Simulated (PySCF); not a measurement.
Computed shifts of a molecule C₂H₆GeO₂, KT2/pcSseg-1 (PySCF), GIAO, gas phase, atoms alike by connectivity averaged where their shifts nearly agree, in ppm (number of nuclei): ¹³C: 169.8 (1), 22.7 (1). ¹H: 5.39 (3), 2.35 (3). References: ⁷³Ge against GeH4 (σ = 1669.3 ppm); ¹⁷O against H2O (σ = 330.4 ppm); ¹³C against TMS (σ = 185.1 ppm); ¹H against TMS (σ = 31.47 ppm), references at their B3LYP-D3(BJ)/def2-TZVP geometries, non-relativistic. The structure is a stationary point at B3LYP-D3(BJ)/def2-SVP. Other conformers were not sampled.

### Question
Identify the compound among the candidates.
(A) O=CC[O][GeH3]
(B) CC(=O)[O][GeH3]
(C) C[C](=O)[GeH2][OH]
(D) [CH3][GeH2][C](=O)O

### Answer
B, CC(=O)[O][GeH3]
